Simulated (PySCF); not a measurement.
Gas-phase reaction: 2 SiH₄ + 4 SiCl₃ ⇌ 6 SiHCl₂ + H₂

Computed with PySCF (xtb for GFN2) and rigid-rotor harmonic-oscillator thermochemistry at 1 bar. † marks an energy on the PBE0/def2-TZVP geometry and frequencies; other levels use their own. CCSD(T) freezes the core. 6-31G* has spherical d functions here. Open shells (unrestricted): SiCl₃ (multiplicity 2), SiHCl₂ (multiplicity 2); the rest are closed-shell singlets. GFN2 has no spin-polarisation term. SiHCl₂: computed as isolated molecules; such fragments, hydroxides, amides, oligomers or adducts are transient or little studied in the gas. CCSD(T) isn't extrapolated to the basis-set limit; its ΔH°(298 K) is 346.1 kJ in def2-SVP and 338.5 kJ in def2-TZVPP. The harmonic model lacks anharmonicity and excited electronic states, which grow with temperature; levels with a mode under 35 cm⁻¹ are left out.

ΔH° and ΔS° at 298 K: BLYP/def2-TZVP† 299 kJ, 221 J/K; CCSD(T)/def2-TZVPP† 338 kJ, 221 J/K; GFN2-xTB 310 kJ, 217 J/K; HF/6-31G* 253 kJ, 225 J/K.

Question: With the heat capacities included, give log10 K (1 bar) at 500, 1200, 1800, 2000, 2500 K from BLYP/def2-TZVP†, CCSD(T)/def2-TZVPP†, GFN2-xTB, HF/6-31G*.

Answer: 
| T (K) | BLYP/def2-TZVP† | CCSD(T)/def2-TZVPP† | GFN2-xTB | HF/6-31G* |
|---|---|---|---|---|
| 500 | -19.7 | -23.8 | -21.0 | -14.7 |
| 1200 | -1.4 | -3.1 | -2.0 | 0.8 |
| 1800 | 2.9 | 1.8 | 2.4 | 4.5 |
| 2000 | 3.8 | 2.7 | 3.3 | 5.2 |
| 2500 | 5.3 | 4.4 | 4.9 | 6.4 |
